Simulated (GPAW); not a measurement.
Band structure of MgGa₂ (P6_3/mmc, 6 atoms in the cell).

```yaml
crystal:
  lattice:
    - [4.35235, 0.00000, 0.00000]
    - [-2.17618, 3.76925, 0.00000]
    - [0.00000, 0.00000, 7.01135]
  atoms:
    - { symbol: Mg, position: [0.00000, 0.00000, 0.75000] }
    - { symbol: Mg, position: [0.00000, 0.00000, 0.25000] }
    - { symbol: Ga, position: [0.66667, 0.33333, 0.55102] }
    - { symbol: Ga, position: [0.33333, 0.66667, 0.44898] }
    - { symbol: Ga, position: [0.33333, 0.66667, 0.05102] }
    - { symbol: Ga, position: [0.66667, 0.33333, 0.94898] }
```

Level of theory: PBEsol, GPAW PAW datasets PBEsol (made by gpaw-setup) (plane waves; GPAW).

Settings: mode = pw; ecut = 800 eV; xc = PBEsol; kpts = 7 7 4; mesh shift (steps) = 0 0 0; occupations.name = fermi-dirac; occupations.width = 0.1 eV; nbands = -14; symmetry.symmorphic = false; symmetry.tolerance = 0.0005; maxiter = 100; bandpath_npoints = 40.

The starting cell comes from a database of computed structures (which also holds hypothetical and non-ambient phases and stackings), without a prior relaxation at this level. Its lattice was rescaled by a random factor within 2.5 % of one.

Levels in eV from the Fermi level, bands 13 to 20:
```tsv
point	13	14	15	16	17	18	19	20
Γ	-0.46	0.43	1.23	1.23	1.35	1.41	1.41	1.64
M	-3.77	-2.41	-2.39	-0.63	-0.54	1.01	2.39	2.56
K	-5.17	-3.05	-2.53	-2.53	-0.55	4.27	4.27	4.76
A	0.18	0.18	0.18	0.18	1.14	1.14	2.18	2.18
L	-1.71	-1.71	-1.47	-1.47	-0.01	-0.01	1.10	1.10
H	-4.43	-4.43	-0.53	-0.53	1.09	1.09	2.24	2.24
```

Bands cross the Fermi level along this path, so the cell is metallic at this level.
